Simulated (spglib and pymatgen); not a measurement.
# EuAgAs: a form to analyse

EuAgAs: hexagonal, a = 4.5130 Å, b = 4.5130 Å, c = 8.0869 Å, α = 90.00°, β = 90.00°, γ = 120.00°.

Compute d for (123) and (-1 0 1) and their interplanar angle.

d(123) = 1.295 Å, d(-1 0 1) = 3.519 Å, angle between normals 112.8°; both lie in the zone [1 -2 1].

Give the spacings of the planes (3 -1 -1) and (2 -2 3) and the angle between them.

d(3 -1 -1) = 1.453 Å, d(2 -2 3) = 1.582 Å, angle between normals 60.2°; both lie in the zone [-5 -11 -4].

Compute d for (2 -1 2) and (113) and their interplanar angle.

d(2 -1 2) = 1.970 Å, d(113) = 1.730 Å, angle between normals 49.6°; both lie in the zone [-5 -4 3].

Structure: Materials Project mp-21330, relaxed with DFT. Worked out with spglib and pymatgen to 0.01 Å.
